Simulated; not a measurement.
**Ag(100) / 1 layer Fe(100) / Ag(100): resistance against film thickness**

Aim: what a thin film of another metal adds to the resistance, first Ag(100) / 1 layer Fe(100) / Ag(100).

Program: an electronic-structure code. Level of theory: plane-wave DFT, LDA, PAW files, collinear spin; ballistic transport by layer matching (Landauer), zero bias; PAW set soft_1, in the first sound run; inputs show where later runs differ. Results are calculated unless marked as measured.

## (1) The structure

The cell holds 10 atoms: 9 Ag and 1 Fe. Its edges and angles: a = 2.889 Å, b = 2.889 Å, c = 19.799 Å, α = 90.0°, β = 90.0°, γ = 90.0°. It derives from Ag and Fe. Regions: lead, 9 atoms (9 Ag); films, 1 atom (1 Fe). The structure is stacked along c, and the current runs across the ab planes.

## (2) With 1 layer

The film is laid into the lead at the lead's in-plane lattice, and the cell closes on the lead's own image. The mesh across the current, 26×26, is finer than the density's, because channels open and close sharply across the zone. Energies from -1 to 1 eV in steps of 0.036 eV cover the slope of the Fermi function at 300 K, so the program can form a conductance.

input.yaml

```yaml
crystal:
  lattice:
    - [2.8893797293, 0.0, 0.0]
    - [0.0, 2.8893797293, 0.0]
    - [0.0, 0.0, 19.7985413152]
  atoms:
    - { symbol: Ag, position: [0.0, 0.0, 0.0515972356] }
    - { symbol: Ag, position: [0.5, 0.5, 0.1547917067] }
    - { symbol: Ag, position: [0.0, 0.0, 0.2579861778] }
    - { symbol: Ag, position: [0.5, 0.5, 0.3611806489] }
    - { symbol: Fe, position: [0.0, 0.0, 0.4484027644], spin: 3.0 }
    - { symbol: Ag, position: [0.5, 0.5, 0.53562488] }
    - { symbol: Ag, position: [0.0, 0.0, 0.6388193511] }
    - { symbol: Ag, position: [0.5, 0.5, 0.7420138222] }
    - { symbol: Ag, position: [0.0, 0.0, 0.8452082933] }
    - { symbol: Ag, position: [0.5, 0.5, 0.9484027644] }
magnetization:
  spin_polarized: true
kpoints:
  mp_grid: { grid: [13, 13, 2] }
hamiltonian:
  xc: lda
  pseudopotentials: { kind: paw, paw: { folder: soft_1 }, xc_functional: pbe }
scf:
  occupations: { method: fermi_dirac, width: 0.1 }
output:
  transmission: { leads: [[0, 1]], kmesh: [26, 26], e_range: [-1.0, 1.0], de: 0.036 }
  write_potential: true
  write_density: true
  volumetric_format: npy
  elf: true
```

On the command line:

```bash
$ dft run input.yaml --threads 4 --pin off --max-ram 8192MiB --backend cpu --events-out ev --progress --plain --runs-dir out
```

Numbers of over 12 decimals in the logs are rounded to 6 here.

Output:

```text
Engine: dft, x86_64-unknown-linux-gnu
Pseudopotentials: kind: paw
Pseudopotential: Ag, paw, valence charge 19, recommended cutoff 420 eV (normal), soft_1/Ag.paw
Pseudopotential: Fe, paw, valence charge 16, recommended cutoff 420 eV (normal), soft_1/Fe.paw
Functional definition: SPW92
  exchange = slater_x
  correlation = pw_c
Crystal: 10 atoms, lattice volume = 165.288 Å³
Basis set: ecut = 420 eV, 3231 PW (Γ)
Bands: 114, of which v1, the nominal top of the filled ones, is band 94 counted from 1 (93 counted from 0)
Symmetry: 16 space group operations
Space group: P4/mmm (ITA 123), of the structure as read, at distance tolerance 5.5e-5 Å
Magnetic group: BNS 123.339 (UNI 999), of the structure as read, at distance tolerance 5.5e-5 Å
k-points: 56 of 338
Non-local potential: Ag, projectors of the file, l = 0: 3, l = 1: 2, l = 2: 2, l = 3: 1
Non-local potential: Fe, projectors of the file, l = 0: 3, l = 1: 2, l = 2: 3, l = 3: 1
PAW form: soft (Blöchl's): semilocal exchange-correlation on the pseudo side does not see the compensation charge
PAW frozen core: Ag, regenerated for the run's functional, and the local potential with it (the file was generated under x = pbe(κ = 0.804, μ = 0.219515), c = pbe(β = 0.066725))
PAW frozen core: Fe, regenerated for the run's functional, and the local potential with it (the file was generated under x = pbe(κ = 0.804, μ = 0.219515), c = pbe(β = 0.066725))
PAW one-centre angular grid: Ag, 590 points (default); XC on 64 Gauss nodes
PAW one-centre angular grid: Fe, 590 points (default); XC on 64 Gauss nodes
Initial density: superposition of atomic densities (chi_scale 0.1, normalization cell)
Starting moments: Σ|m| = 3 μB on 1 of 10 sites
Initial wavefunctions: pseudopotential atomic-orbital guess
Functional: x = slater, c = lda
SCF iter   1: F=—  HF=-71545.884838 eV  |F-HF|=—  |Δ(HF+E_count)|=         —  Δρ=5.10e-2 (↑4.65e-2 ↓5.10e-2)  dr2=2.72e1  dr2_m=5.98e-2  M=2.609 μB ∫|m|=2.786 μB  β_m=0.30  ethr=3.10e-3  ⟨swp⟩=4.6  Hψ=38584  notcnv=0  defer=407
Mixer restart at iter 1: flushing history
preconditioner: auto → Kerker (q_TF=auto, 2.785 Å⁻¹)  [metal: Δε(μ)=0.006 eV  Ē_g=9.798 eV  σ=0.100 eV  W_gap=0.02  n_scr=60 (ndim 8)  ℏωp=29.9 eV  f_vac=0.000  D(μ)=4.31/eV (n_scr^D=12)]
spin=Collinear: Kerker preconditioning applied to the charge; magnetization (m = ρ↑ − ρ↓) channel mixes plain (no charge-response kernel on spin).
SCF iter   2: F=—  HF=-71543.771308 eV  |F-HF|=—  |Δ(HF+E_count)|=    2.11e0  Δρ=2.87e-2 (↑2.53e-2 ↓2.87e-2)  dr2=1.39e1  dr2_m=4.18e-2  M=2.554 μB ∫|m|=2.761 μB  β_m=0.48  ethr=3.10e-3  ⟨swp⟩=2.2  Hψ=20636  notcnv=0  defer=1031
SCF iter   3: F=—  HF=-71542.701793 eV  |F-HF|=—  |Δ(HF+E_count)|=    1.07e0  Δρ=1.06e-2 (↑7.60e-3 ↓1.06e-2)  dr2=5.62e0  dr2_m=1.18e-2  M=2.442 μB ∫|m|=2.706 μB  β_m=0.69  ethr=3.10e-3  ⟨swp⟩=2.2  Hψ=20037  notcnv=0  defer=1032
SCF iter   4: F=—  HF=-71542.335688 eV  |F-HF|=—  |Δ(HF+E_count)|=   3.66e-1  Δρ=1.87e-2 (↑1.13e-2 ↓1.87e-2)  dr2=1.07e0  dr2_m=3.25e-2  M=2.611 μB ∫|m|=2.888 μB  β_m=0.54  ethr=3.01e-3  ⟨swp⟩=2.2  Hψ=16149  notcnv=0  defer=1040
SCF iter   5: F=—  HF=-71542.404680 eV  |F-HF|=—  |Δ(HF+E_count)|=   6.90e-2  Δρ=6.47e-3 (↑4.49e-3 ↓6.47e-3)  dr2=2.18e-1  dr2_m=3.99e-2  M=2.621 μB ∫|m|=2.904 μB  β_m=0.71  ethr=5.72e-4  ⟨swp⟩=2.1  Hψ=25534  notcnv=0  defer=1038
SCF iter   6: F=—  HF=-71542.482536 eV  |F-HF|=—  |Δ(HF+E_count)|=   7.79e-2  Δρ=5.89e-3 (↑1.08e-3 ↓5.89e-3)  dr2=8.49e-2  dr2_m=1.27e-2  M=2.779 μB ∫|m|=3.047 μB  β_m=0.86  ethr=1.16e-4  ⟨swp⟩=1.8  Hψ=14892  notcnv=0  defer=1038
SCF iter   7: F=—  HF=-71542.480382 eV  |F-HF|=—  |Δ(HF+E_count)|=   2.15e-3  Δρ=1.35e-3 (↑1.31e-3 ↓1.35e-3)  dr2=3.13e-2  dr2_m=5.27e-5  M=2.749 μB ∫|m|=3.022 μB  β_m=0.72  ethr=4.54e-5  ⟨swp⟩=2.2  Hψ=19179  notcnv=0  defer=1038
SCF iter   8: F=—  HF=-71542.477500 eV  |F-HF|=—  |Δ(HF+E_count)|=   2.88e-3  Δρ=6.10e-4 (↑4.01e-4 ↓6.10e-4)  dr2=8.08e-3  dr2_m=3.16e-5  M=2.756 μB ∫|m|=3.028 μB  β_m=0.86  ethr=1.68e-5  ⟨swp⟩=1.0  Hψ=14697  notcnv=0  defer=1035
SCF iter   9: F=—  HF=-71542.477487 eV  |F-HF|=—  |Δ(HF+E_count)|=   1.34e-5  Δρ=4.53e-4 (↑2.11e-4 ↓4.53e-4)  dr2=2.27e-3  dr2_m=3.04e-5  M=2.759 μB ∫|m|=3.031 μB  β_m=0.93  ethr=4.32e-6  ⟨swp⟩=1.0  Hψ=12786  notcnv=0  defer=1035
SCF iter  10: F=—  HF=-71542.477492 eV  |F-HF|=—  |Δ(HF+E_count)|=   5.08e-6  Δρ=1.25e-4 (↑4.39e-5 ↓1.25e-4)  dr2=1.48e-4  dr2_m=7.60e-6  M=2.760 μB ∫|m|=3.032 μB  β_m=0.97  ethr=1.21e-6  ⟨swp⟩=2.0  Hψ=13145  notcnv=0  defer=1035
SCF iter  11: F=—  HF=-71542.477491 eV  |F-HF|=—  |Δ(HF+E_count)|=   3.61e-7  Δρ=7.30e-5 (↑3.82e-5 ↓7.30e-5)  dr2=2.89e-5  dr2_m=1.17e-6  M=2.761 μB ∫|m|=3.033 μB  β_m=0.83  ethr=7.89e-8  ⟨swp⟩=1.9  Hψ=13253  notcnv=0  defer=1035
SCF iter  12: F=—  HF=-71542.477489 eV  |F-HF|=—  |Δ(HF+E_count)|=   2.72e-6  Δρ=2.04e-5 (↑8.71e-6 ↓2.04e-5)  dr2=4.80e-6  dr2_m=9.24e-8  M=2.761 μB ∫|m|=3.033 μB  β_m=0.91  ethr=1.55e-8  ⟨swp⟩=1.8  Hψ=13099  notcnv=0  defer=1035
SCF iter  13: F=—  HF=-71542.477488 eV  |F-HF|=—  |Δ(HF+E_count)|=   4.46e-7  Δρ=8.17e-6 (↑4.96e-6 ↓8.17e-6)  dr2=4.70e-7  dr2_m=4.13e-8  M=2.761 μB ∫|m|=3.032 μB  β_m=0.95  ethr=2.57e-9  ⟨swp⟩=1.9  Hψ=13114  notcnv=0  defer=1035
SCF iter  14: F=—  HF=-71542.477488 eV  |F-HF|=—  |Δ(HF+E_count)|=   4.06e-8  Δρ=3.80e-6 (↑3.80e-6 ↓2.54e-6)  dr2=1.17e-7  dr2_m=1.17e-9  M=2.761 μB ∫|m|=3.032 μB  β_m=0.82  ethr=2.51e-10  ⟨swp⟩=2.5  Hψ=19580  notcnv=0  defer=1035
SCF iter  15: F=—  HF=-71542.477488 eV  |F-HF|=—  |Δ(HF+E_count)|=   1.42e-8  Δρ=3.40e-6 (↑9.39e-7 ↓3.40e-6)  dr2=6.54e-8  dr2_m=2.89e-9  M=2.761 μB ∫|m|=3.032 μB  β_m=0.81  ethr=6.27e-11  ⟨swp⟩=2.0  Hψ=22421  notcnv=0  defer=1035
SCF iter  16: F=—  HF=-71542.477488 eV  |F-HF|=—  |Δ(HF+E_count)|=   3.75e-9  Δρ=5.10e-6 (↑1.33e-6 ↓5.10e-6)  dr2=2.05e-7  dr2_m=5.93e-9  M=2.761 μB ∫|m|=3.032 μB  β_m=0.83  ethr=3.49e-11  ⟨swp⟩=1.7  Hψ=13041  notcnv=0  defer=1035
SCF iter  17: F=-71542.477488 eV  HF=-71542.477488 eV  |F-HF|=8.31e-9  |Δ(HF+E_count)|=   5.30e-9  Δρ=9.30e-7 (↑2.88e-7 ↓9.30e-7)  dr2=8.31e-9  dr2_m=1.81e-10  M=2.761 μB ∫|m|=3.032 μB  ethr=3.49e-11  ⟨swp⟩=7.9  Hψ=46370  notcnv=0
SCF 1 converged in 17 iterations: F = -71542.477488 eV  dr2 = 8.31e-9
  greatest PAW one-centre occupation: 1.002 electrons in one spin orbital (limit 2), on the Fe atom at site 4 (counted from 0), in its partial waves of l = 1
transmission: 525 of 5250 steps passed
transmission: 1050 of 5250 steps passed
[...]
transmission: 5250 of 5250 steps passed
SCF converged after 17 iterations
Magnetization: 2.7606 μB (94.8803 up, 92.1197 down)
Absolute magnetization: 3.0365 μB (∫|ρ↑−ρ↓|, with the PAW one-centre terms)
Spin contamination: 0.2833 ħ² per cell (⟨S²⟩ above its minimum at these occupations)
Per-site moments (μB) at R_I (Å): [(0.000595247, 1.191869), (0.000293347, 1.191869), (-0.00762684, 1.191869), (0.025472, 1.103493), (2.760692, 1.103493), (0.025472, 1.103493), (-0.00762684, 1.191869), (0.000293347, 1.191869), (0.000595247, 1.191869), (0.000688524, 1.191869)]
Free energy (F): -71542.477488 eV
Harris-Foulkes:  -71542.477488 eV  (|F-HF|=8.31e-9)
Internal energy: -71542.335593 eV  (E = F + TS)
E sigma→0 (E₀):  -71542.406540 eV
Entropy (-TS):   -0.141895 eV (-14.190 meV/atom)
Fermi energy:    16.963162 eV
--- Per-component energies (eV) ---
  E_band       = -2413.272399
  E_kinetic    = 4533.861958
  E_local      = -21167.690948  (includes V_loc(G=0)·N_el)
  E_nonlocal   = 645.291303
  E_hartree    = 10182.667040
  E_xc         = -1531.298585
  E_vxc        = -1949.892950  (∫ρ·V_xc dr)
  E_paw        = -35732.151940  (= ΣΔE_a)
  E_vpaw       = -4840.175230  (= ΣTr[D̂ρ^β])
  E_aug_tail   = 0.002229  (compensation charges beyond the density's cutoff)
  E_ewald      = -28479.941457
  E_core_change = 6.924807  (= ΣΔE_core)
  E_smearing   = -0.141895  (= −TS)
  E_closure    = 0.000000  (closes the sum)
  Σ components = -71542.477488   (vs F -71542.477488, Δ=0.00e0)
--- Band table (eV; the first three rows and the last of 112) ---
  k-point 0 ↑: bands = [... 90 lower, 14.1399, 14.1399, 14.2114, 14.9297, 15.2901, 15.2901, 15.4068, 16.7320, ... 16 higher]
  k-point 1 ↑: bands = [... 90 lower, 14.1535, 14.2114, 14.5650, 15.2900, 15.2900, 15.4003, 15.4068, 15.5435, ... 16 higher]
  k-point 2 ↑: bands = [... 90 lower, 14.1479, 14.2679, 14.4609, 15.0132, 15.1738, 15.3067, 15.3919, 17.0370, ... 16 higher]
  k-point 55 ↓: bands = [... 90 lower, 18.2190, 18.4102, 18.8017, 18.9676, 19.9463, 20.2107, 20.5631, 20.8439, ... 16 higher]
--- Transmission ---
  basis      : 69 plane waves across, 25 finite elements along
  points     : 105, standing for a mesh of 26 x 26
  filling    : by the input's occupations and mesh, since the crystals that have channels conduct as metals do. If one of these is a semiconductor, that mesh has misplaced its level
  energies   : 56 from -1.000000 to 0.980000 eV about the Fermi level, 0.036000 eV apart; the leads are filled to 0.000000 eV, and channels, transmission and decay are at 0.008000 eV
  crystal 0  : Ag1, at the sites [0, 1], period 2.0431 Å, over 18.39 Å; its Hamiltonian steps by up to 5.9 meV
    offset         : up to 0.0000 Å between an atom of the period and one for which it stands
    filled         : 42.5 meV over the level at which it is neutral
    channels       : 9.245562e-1 up, 9.245562e-1 down
    conductance    : 8.5923e14 S/m² at 300 K; may be off by some 0.0 % by where its bands' edges are placed, 4.6 % from the k-mesh, 0.7 % from the distance to neutral
    slowest decay  : 0.0516 /Å at (0.5000, 0.2308)
  junction   : crystal 0 to crystal 0, -0.70 to 17.06 Å
    transmission   : 8.977460e-1 up, 5.540823e-1 down
    conductance    : 6.7190e14 S/m² at 300 K (6.7639e14 on every other point, 6.7225e14 on every other energy)
    error estimate : 0.1 % from the energy spacing and 0.0 % from band edges of the leads and from resonances (wavevectors taken as independent; lower de), 4.6 % from the k-mesh, 0.8 % from the steps of its leads' Hamiltonians or their offsets (lay more layers), 0.5 % from the distance to neutral
    resistance     : 6.9929e-5 Ω µm² beyond half of each lead's own
```

The job ended after 1.7 min (4 threads of AMD EPYC 9B45 (Zen 5), shared host; peak memory 1.6 GiB; 6.6 min of CPU time).

Reading the cycles: dr2 is the Hartree energy of the density residual (eV), the measure of convergence; HF is the Harris–Foulkes estimate of the energy, which meets the free energy F at convergence.

This step gave:

```yaml
free_energy: -71542.4775 eV
energy_at_zero_smearing: -71542.4065 eV
fermi_energy: 16.96 eV
magnetization: 2.761 μB
absolute_magnetization: 3.037 μB
cell_area: 8.349 Å²
step_of_the_lead_s_potential: 5.9 meV
ballistic_conductance_of_the_lead: 8.59e14 S/m²
estimated_errors_of_the_lead_s_conductance: 0, 4.6, 0.7 % (band edges, k-mesh, distance from neutral)
lead_conductance_per_cell: 0.9258 G₀
conductance_of_the_junction: 6.72e14 S/m²
junction_conductance_per_cell: 0.7240 G₀
estimated_errors_of_the_junction_s_conductance: 0.1, 0, 4.6, 0.8, 0.5 % (energy step, band edges, k-mesh, leads' steps, distance from neutral)
area_resistance_that_the_stack_adds_contact_term_taken_off_spin_by_spin: 0.06993 fΩ m²
```

Per spin. The transmission, zone mean by energy, zero at the Fermi level:

```
energy (eV)   T up  T down
     -1.000  0.752   0.573
     -0.892  0.780   0.571
     -0.820  0.795   0.577
     -0.712  0.821   0.586
     -0.640  0.825   0.577
     -0.532  0.846   0.592
     -0.424  0.856   0.620
     -0.352  0.848   0.596
     -0.244  0.870   0.575
     -0.136  0.885   0.576
     -0.064  0.889   0.531
      0.008  0.898   0.554
      0.044  0.907   0.551
      0.116  0.912   0.552
      0.188  0.923   0.559
      0.224  0.917   0.540
      0.332  0.911   0.551
      0.404  0.903   0.522
      0.512  0.917   0.529
      0.620  0.926   0.511
      0.692  0.912   0.544
      0.800  0.914   0.639
      0.872  0.911   0.737
      0.980  0.930   0.808
```

Per spin. The open channels, zone mean by energy, zero at the Fermi level:

```
energy (eV)  lead up  lead down
     -1.000    0.800      0.800
     -0.892    0.818      0.818
     -0.820    0.818      0.818
     -0.712    0.842      0.842
     -0.640    0.842      0.842
     -0.532    0.883      0.883
     -0.424    0.889      0.889
     -0.352    0.877      0.877
     -0.244    0.913      0.913
     -0.136    0.925      0.925
     -0.064    0.913      0.913
      0.008    0.925      0.925
      0.044    0.936      0.936
      0.116    0.936      0.936
      0.224    0.948      0.948
      0.332    0.948      0.948
      0.404    0.936      0.936
      0.512    0.960      0.960
      0.620    0.960      0.960
      0.692    0.960      0.960
      0.800    0.960      0.960
      0.872    0.972      0.972
      0.980    0.990      0.990
```

Transmission over k1 and k2. At 0.0080 eV from the Fermi level, spin up.

Ten even steps from '_' (0.00) to '@' (2.00):
```
________::============++======++============::______
______--============++++++==++++++============--____
____--==============++++++++++++++==============--__
__::==============++++++++++++++++++==============::
__==============++++++++++++++++++++++==============
__============++++++++++++++++++++++++++============
__==========++++++++++++++++++++++++++++++==========
%%========++++++++++++++++==++++++++++++++++========
@@======++++++++++++++==========++++++++++++++======
@@==++++++++++++++++==============++++++++++++++++==
__++++++++++++++++==================++++++++++++++++
__==++++++++++++++==================++++++++++++++==
__====++++++++++======================++++++++++====
__==++++++++++++++==================++++++++++++++==
__++++++++++++++++==================++++++++++++++++
@@==++++++++++++++++==============++++++++++++++++==
@@======++++++++++++++==========++++++++++++++======
%%========++++++++++++++++==++++++++++++++++========
__==========++++++++++++++++++++++++++++++==========
__============++++++++++++++++++++++++++============
__==============++++++++++++++++++++++==============
__::==============++++++++++++++++++==============::
____--==============++++++++++++++==============--__
______--============++++++==++++++============--____
________::============++======++============::______
________________%%@@@@__________@@@@%%______________
```
Columns: k1 (b1) from -0.5 to 0.462; rows upwards: k2 (b2) from -0.5 to 0.462.

Open channels over k1 and k2. At 0.0080 eV from the Fermi level, spin up.

Ten even steps from '_' (0.00) to '@' (2.00):
```
________++++++++++++++++++++++++++++++++++++++______
______++++++++++++++++++++++++++++++++++++++++++____
____++++++++++++++++++++++++++++++++++++++++++++++__
__++++++++++++++++++++++++++++++++++++++++++++++++++
__++++++++++++++++++++++++++++++++++++++++++++++++++
__++++++++++++++++++++++++++++++++++++++++++++++++++
__++++++++++++++++++++++++++++++++++++++++++++++++++
@@++++++++++++++++++++++++++++++++++++++++++++++++++
@@++++++++++++++++++++++++++++++++++++++++++++++++++
@@++++++++++++++++++++++++++++++++++++++++++++++++++
__++++++++++++++++++++++++++++++++++++++++++++++++++
__++++++++++++++++++++++++++++++++++++++++++++++++++
__++++++++++++++++++++++++++++++++++++++++++++++++++
__++++++++++++++++++++++++++++++++++++++++++++++++++
__++++++++++++++++++++++++++++++++++++++++++++++++++
@@++++++++++++++++++++++++++++++++++++++++++++++++++
@@++++++++++++++++++++++++++++++++++++++++++++++++++
@@++++++++++++++++++++++++++++++++++++++++++++++++++
__++++++++++++++++++++++++++++++++++++++++++++++++++
__++++++++++++++++++++++++++++++++++++++++++++++++++
__++++++++++++++++++++++++++++++++++++++++++++++++++
__++++++++++++++++++++++++++++++++++++++++++++++++++
____++++++++++++++++++++++++++++++++++++++++++++++__
______++++++++++++++++++++++++++++++++++++++++++____
________++++++++++++++++++++++++++++++++++++++______
________________@@@@@@__________@@@@@@______________
```
Columns: k1 (b1) from -0.5 to 0.462; rows upwards: k2 (b2) from -0.5 to 0.462.

(Continued in part 2 of 3.)

[Logs are printed without paths, hosts, clocks, repeated set-up lines and the standing remarks that a program may print on its own settings, such as how far it seeks lower states.]

[Hosts, paths, dates, database ids (printed as entryN), source tags and the programs' standing remarks are cut or masked in the printed files.]
